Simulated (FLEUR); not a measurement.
## How a calculation on TiB (P1, 2 atoms in the cell) responds to its settings

```xyz
2
Lattice="2.8963 0.0000 0.0000 0.0000 2.8963 0.0000 0.0000 0.0000 2.8963" Properties=species:S:1:pos:R:3 pbc="T T T"
Ti    -0.0080    -0.0071    -0.0025
B      1.4562     1.4552     1.4507
```

Base run A: PBE, all-electron FLAPW (FLEUR), scalar-relativistic valence in FLEUR, self-consistent single point.

Its settings: Kmax = 3.9 1/bohr; GmaxXC = 13.7 1/bohr; xcFunctional = pbe; jspins = 1; l_soc = F; mode = hist; fermiSmearingEnergy = 0.00367493 Htr; mesh (inpgen div1-3) = 6 6 6; inpgen gamma flag = true; Gmax = 13.7 1/bohr; numbands = 0; maxIterBroyd = 40; imix = Anderson; alpha = 0.05; precondParam = 0; minDistance = 1e-05 me/bohr^3; ctail = T; kcrel = 0; coretail_lmax = 0; theta = 0.

The starting cell was generated: these elements placed on a structure prototype, without a prior relaxation; it need not be a known phase or ordering of this composition. Its atoms were displaced at random. Spin polarisation is off. Values depend on the basis (sphere radii, cutoffs, local orbitals), which need not be converged.

ΔF is the free energy per atom less that of run A. 

| run | precondParam | ΔF (meV/atom) | largest force (eV/Å) |
|---|---|---|---|
| A | 0 | 0.00 | 0.071 |
| B | 0.3 | 0.00 | 0.071 |
| C | 0.5 | 0.00 | 0.071 |
| D | 0.7 | 0.00 | 0.071 |
| E | 1 | 0.00 | 0.071 |

Runs B, C, D, E ended on the same solution as A (within 1 meV/atom).
